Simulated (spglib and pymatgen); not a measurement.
**Nd₃S₄ in I-43d**

Space group I-43d (No. 220); a = 8.5817 Å, b = 8.5817 Å, c = 8.5817 Å, α = 90.00°, β = 90.00°, γ = 90.00°

```tsv
atom	site	symmetry	x	y	z
Nd	12a	-4..	0.0000	0.2500	0.3750
S	16c	.3.	0.0739	0.0739	0.0739
```

All S atoms are moved by 0.15 Å along [111], the rest is kept.

Task: What space group results, and how do the sites split?

Result: Trigonal, point group 3m (order 6, from 24), Pearson symbol hR14. Sites in one of the equivalent settings:

Space group R3c, hexagonal axes (No. 161); a = 12.136 Å, b = 12.136 Å, c = 7.432 Å, α = 90.00°, β = 90.00°, γ = 120.00°

| atom | site | symmetry | x | y | z |
|---|---|---|---|---|---|
| Nd | 18b | 1 | 0.2083 | 0.1667 | 0.4167 |
| S | 6a | 3. | 0.0000 | 0.0000 | 0.1681 |
| S | 18b | 1 | 0.0681 | 0.2840 | 0.3042 |

The structure is the DFT-relaxed one (GGA, GGA+U or r2SCAN) of Materials Project entry mp-2656. Analysis: spglib and pymatgen, 0.01 Å.
